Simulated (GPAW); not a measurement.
## Input and output of a self-consistent single point for CdPdF₆ (P1, 8 atoms in the cell) (GPAW)

Method: LDA (Perdew-Wang 92), GPAW PAW datasets LDA (gpaw-data 1.0.1) (plane waves; GPAW).

Input as run:

```python
from ase import Atoms
from ase.units import GPa
from gpaw import GPAW, PW

atoms = Atoms(['Cd', 'Pd', 'F', 'F', 'F', 'F', 'F', 'F'],
              cell=[[2.528400, 1.459772, 4.835097],
                    [-2.528400, 1.459772, 4.835097],
                    [0.000000, -2.919545, 4.835097]],
              positions=[[0.070446, -0.022163, 7.228136],
                         [0.023092, 0.040469, 0.008108],
                         [0.886437, -1.620710, 5.949393],
                         [-0.887590, 1.633984, 8.514678],
                         [0.915622, 1.542382, 5.969348],
                         [-0.985578, -1.570486, 8.588041],
                         [-1.838956, 0.045860, 5.953885],
                         [1.816524, -0.049341, 8.556923]],
              pbc=True)

calc = GPAW(mode=PW(900),
            xc='LDA',
            kpts=(3, 3, 3),
            occupations={'name': 'fixed-uniform'},
            nbands=-4,
            convergence={'bands': -2},
            symmetry={'symmorphic': False, 'tolerance': 0.0005},
            maxiter=150,
            txt='-')

atoms.calc = calc

energy = atoms.get_potential_energy()
print('Energy (eV):', round(energy, 6))
forces = atoms.get_forces()
print('Forces (eV/Ang):')
print(forces.round(5))
stress = atoms.get_stress()
print('Stress (GPa, Voigt):', (stress / GPa).round(4))
```

The program printed (abridged):

```
Input parameters:
  convergence: {bands: -2}
  kpts: [3 3 3]
  maxiter: 150
  mode: {ecut: 900.0000000000001,
         name: pw}
  nbands: -4
  occupations: {name: fixed-uniform}
  symmetry: {symmorphic: False,
             tolerance: 0.0005}

species:
  Cd:
    name: Cadmium
    Z: 48.0
    valence: 12
    core: 36
    charge: 0.0
    file: Cd.LDA.gz

    # Using partial waves for Cd as LCAO basis

  Pd:
    name: Palladium
    Z: 46.0
    valence: 16
    core: 30
    charge: 0.0
    file: Pd.LDA.gz

    # Using partial waves for Pd as LCAO basis

  F:
    name: Fluorine
    Z: 9.0
    valence: 7
    core: 2
    charge: 0.0
    file: F.LDA.gz

    # Using partial waves for F as LCAO basis

Reference energy: -305327.797502  # eV

Spin-paired calculation

Convergence criteria:
 Maximum [total energy] change in last 3 cyles: 0.0005 eV / valence electron
 Maximum integral of absolute [dens]ity change: 0.0001 electrons / valence electron
 Maximum integral of absolute [eigenst]ate change: 4e-08 eV^2 / valence electron
 Maximum number of scf [iter]ations: 150

Symmetries present (total): 1
Symmetries with fractional translations: 0
27 k-points: 3 x 3 x 3 Monkhorst-Pack grid
14 k-points in the irreducible part of the Brillouin zone
       k-points in crystal coordinates                weights
   0:     0.00000000    0.00000000    0.00000000          1/27
   1:     0.00000000    0.00000000    0.33333333          2/27
   2:     0.00000000    0.33333333   -0.33333333          2/27
   [... 7 lines left out ...]
          ...
  13:     0.33333333    0.33333333    0.33333333          2/27

Wave functions: Plane wave expansion
  Cutoff energy: 900.000 eV
  Number of coefficients (min, max): 6533, 6605
  Pulay-stress correction: 0.000000 eV/Ang^3 (de/decut=0.000000)

Occupation numbers: # Uniform distribution of occupation numbers

Eigensolver

Densities:
  Coarse grid: 40*40*40 grid
  Fine grid: 80*80*80 grid
  Total Charge: 0.000000

Density mixing:
  Method: separate
  Backend: pulay
  Linear mixing parameter: 0.05
  old densities: 5
  Damping of long wavelength oscillations: 50

Hamiltonian:
  XC and Coulomb potentials evaluated on a 80*80*80 grid
  External potential:
    NoExternalPotential

Number of atoms: 8
Number of atomic orbitals: 45
Number of bands in calculation: 39
Number of valence electrons: 70
Bands to converge: 37

Density initialized from atomic densities
  39 bands from LCAO basis set

Atomic positions and initial magnetic moments

Positions:
   0 Cd     0.070446   -0.022163    7.228136    ( 0.0000,  0.0000,  0.0000)
   1 Pd     0.023092    0.040469    0.008108    ( 0.0000,  0.0000,  0.0000)
   2 F      0.886437   -1.620710    5.949393    ( 0.0000,  0.0000,  0.0000)
   3 F     -0.887590    1.633984    8.514678    ( 0.0000,  0.0000,  0.0000)
   4 F      0.915622    1.542382    5.969348    ( 0.0000,  0.0000,  0.0000)
   5 F     -0.985578   -1.570486    8.588041    ( 0.0000,  0.0000,  0.0000)
   6 F     -1.838956    0.045860    5.953885    ( 0.0000,  0.0000,  0.0000)
   7 F      1.816524   -0.049341    8.556923    ( 0.0000,  0.0000,  0.0000)

Unit cell:
           periodic     x           y           z      points  spacing
  1. axis:    yes    2.528400    1.459772    4.835097    40     0.1048
  2. axis:    yes   -2.528400    1.459772    4.835097    40     0.1048
  3. axis:    yes    0.000000   -2.919545    4.835097    40     0.1048

  Lengths:   5.648177   5.648177   5.648177
  Angles:   53.185870  53.185870  53.185874

Effective grid spacing dv^(1/3) = 0.1187

     iter     time        total  log10-change:
                         energy   eigst   dens
iter:   1 --:--:--   -47.203804   -0.06
iter:   2 --:--:--   -42.915474   -1.14  -1.18
iter:   3 --:--:--   -34.360029   +0.09  -1.23
iter:   4 --:--:--   -34.419081   -1.46  -1.47
iter:   5 --:--:--   -35.060119   -0.99  -1.47
iter:   6 --:--:--   -33.782056   -0.91  -1.65
iter:   7 --:--:--   -33.777315   -2.22  -2.35
iter:   8 --:--:--   -33.742998   -2.24  -2.35
iter:   9 --:--:--   -33.742865c  -3.37  -2.68
iter:  10 --:--:--   -33.741048c  -3.57  -2.77
iter:  11 --:--:--   -33.741767c  -3.98  -3.02
iter:  12 --:--:--   -33.741482c  -4.25  -3.28
iter:  13 --:--:--   -33.740714c  -3.77  -3.36
iter:  14 --:--:--   -33.740720c  -5.67  -3.60
iter:  15 --:--:--   -33.740766c  -5.03  -3.64
iter:  16 --:--:--   -33.740685c  -4.49  -3.71
iter:  17 --:--:--   -33.740666c  -5.59  -3.85
iter:  18 --:--:--   -33.740658c  -5.95  -4.21c
iter:  19 --:--:--   -33.740655c  -6.28  -4.36c
iter:  20 --:--:--   -33.740655c  -7.20  -4.39c
iter:  21 --:--:--   -33.740654c  -7.72c -4.51c

Converged after 21 iterations.

Dipole moment: (-0.653894, -1.256000, -0.223918) |e|*Ang

Energy contributions relative to reference atoms: (reference = -305327.797502)

Kinetic:        +27.927424
Potential:      -31.902967
External:        +0.000000
XC:             -29.434772
Entropy (-ST):   +0.000000
Local:           -0.330340
SIC:             +0.000000
--------------------------
Free energy:    -33.740654
Extrapolated:   -33.740654

Showing only first 2 kpts
 Kpt  Band  Eigenvalues  Occupancy
  0    33      0.22708    2.00000
  0    34      0.24041    2.00000
  0    35      2.56434    0.00000
  0    36      2.59256    0.00000

  1    33     -0.05033    2.00000
  1    34      0.20604    2.00000
  1    35      2.28695    0.00000
  1    36      2.42850    0.00000

Fermi level: 1.21451

Gap: 1.872 eV
Transition (v -> c):
  (s=0, k=4, n=34, [0.00, 0.33, 0.33]) -> (s=0, k=12, n=35, [0.33, 0.33, 0.00])
Direct/indirect transitions are different
Direct gap: 1.875 eV
Transition at: (s=0, k=12, n=34, [0.33, 0.33, 0.00])
Energy (eV): -33.740654

Forces in eV/Ang:
  0 Cd   -0.52434    0.14694    0.22636
  1 Pd   -1.83159   -1.88038   -0.00417
  2 F    -0.05123    0.19981    0.16702
  3 F     0.80433    0.50891    0.46887
  4 F     0.98584    0.04130   -0.49534
  5 F     0.32520    0.44469   -0.36390
  6 F     0.13292    0.71200   -0.16182
  7 F     0.15926   -0.17430    0.16340

Stress tensor:
     0.054666    -0.000497     0.001853
    -0.000497     0.054374    -0.000761
     0.001853    -0.000761     0.052083
Stress (GPa, Voigt): [ 8.7584  8.7117  8.3447 -0.1219  0.2969 -0.0797]
```

The run converged in 21 iterations. GPAW prints stress with tension positive.

At such cutoffs GPAW's stress carries a finite-basis (Pulay) error, which enters relaxed cells too; its log prints stress with tension positive.

The starting cell comes from a database of computed structures (which also holds hypothetical and non-ambient phases and stackings), without a prior relaxation at this level. Its atoms were displaced at random from the sites of space group no. 148. Forces in this geometry exceed 1 eV/Å.

Cost on one core of a shared machine: roughly 50 s.
